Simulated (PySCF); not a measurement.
Gas-phase reaction: InCH3 + CH3NH2 = In(CH3)2NH2

Computed with PySCF and rigid-rotor harmonic-oscillator thermochemistry at 1 bar. † marks an energy on the PBE0/def2-TZVP geometry and frequencies; other levels use their own. All species are closed-shell singlets. B3LYP is the form with VWN-RPA correlation. In: scalar-relativistic def2 core potential, no spin-orbit coupling. InCH3, In(CH3)2NH2: computed as isolated molecules; such fragments, hydroxides, amides, oligomers or adducts are transient or little studied in the gas.

PBE0/def2-TZVP gives ΔH°(298 K) = -68 kJ.

What do B3LYP/def2-TZVP†, M06-2X/def2-TZVP†, HF/def2-TZVP† give?

B3LYP/def2-TZVP†: -46 kJ; M06-2X/def2-TZVP†: -81 kJ; HF/def2-TZVP†: -40 kJ. For scale, ΔH°(298 K) is -68 kJ at this level, -82 kJ at ωB97M-V/def2-TZVP†, and runs from -97 to -38 kJ over the 16 levels computed († marks an energy on the PBE0/def2-TZVP geometry).
